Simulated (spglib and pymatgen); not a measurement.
K₃LiSi₄: one structure

This cell was written in a non-standard basis with a shifted origin.

```
CELL_PARAMETERS angstrom
      9.19488    -3.22428     0.94826
    -13.82572    -7.43485     7.71182
     -4.14999   -11.52584     1.05052
ATOMIC_POSITIONS crystal
  K  0.88171 0.84682 0.96557
  K  0.26759 0.53753 0.18248
  K  0.46401 0.53878 0.88667
  K  0.77205 0.34682 0.57863
  K  0.76759 0.03753 0.98030
  K  0.57367 0.03878 0.27361
  K  0.96401 0.03878 0.27361
  K  0.27205 0.84682 0.96557
  K  0.07813 0.84807 0.66976
  K  0.57813 0.34807 0.87194
  K  0.07367 0.53878 0.88667
  K  0.38171 0.34682 0.57863
  Li 0.17286 0.69280 0.42612
  Li 0.67286 0.19280 0.42612
  Li 0.67286 0.69280 0.42612
  Li 0.17286 0.19280 0.42612
  Si 0.82885 0.47730 0.18960
  Si 0.58587 0.47730 0.18960
  Si 0.41132 0.68126 0.52035
  Si 0.01687 0.40830 0.75860
  Si 0.06169 0.83163 0.38797
  Si 0.51687 0.90830 0.66264
  Si 0.56169 0.33163 0.18661
  Si 0.75985 0.90830 0.66264
  Si 0.32885 0.97730 0.09364
  Si 0.25985 0.40830 0.75860
  Si 0.08587 0.97730 0.09364
  Si 0.93440 0.70434 0.33189
  Si 0.28403 0.55397 0.46427
  Si 0.91132 0.18126 0.35497
  Si 0.43440 0.20434 0.49727
  Si 0.78403 0.05397 0.66563
```

Problem. Determine the space group and list the independent atoms.

Solution. Orthorhombic, point group mmm, Pearson symbol oP32; the primitive cell holds 32 atoms. Sites, in one of the equivalent choices of origin:

Space group Pnma (No. 62); a = 7.674 Å, b = 9.790 Å, c = 12.295 Å, α = 90.00°, β = 90.00°, γ = 90.00°

```tsv
atom	site	symmetry	x	y	z
K	4c	.m.	0.1553	0.2500	0.1011
K	8d	1	0.1540	0.0548	0.8065
Li	4b	-1	0.0000	0.0000	0.5000
Si	4c	.m.	0.1388	0.2500	0.3993
Si	8d	1	0.2155	0.6285	0.0480
Si	4c	.m.	0.0115	0.2500	0.5827
```

Coordinates from mp-28316 of the Materials Project (computed, not measured). Worked out with spglib and pymatgen to 0.01 Å.
